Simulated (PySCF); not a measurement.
BrH3O3Si, SMILES O[Si](O)(O)Br. Geometry optimised at PBE0-D3(BJ)/def2-SVP. The values are those of a single conformer.

Problem. Give the equilibrium geometry at PBE0-D3(BJ)/def2-SVP (PySCF confirms it by a frequency run) as Cartesian coordinates in Å, and its point group. (An estimate is asked for; the answer gives what the named calculation found.)

Solution. Several could match; the one computed here: point group C3.
```xyz
8

O      0.9178     1.2441     1.3891
Si     0.0000     0.0000     0.8507
O     -1.5363     0.1728     1.3891
O      0.6185    -1.4169     1.3891
Br     0.0000     0.0000    -1.3848
H      1.8250     1.2926     1.0739
H     -2.0319     0.9342     1.0739
H      0.2069    -2.2268     1.0739
```
Charge 0, spin multiplicity 1.
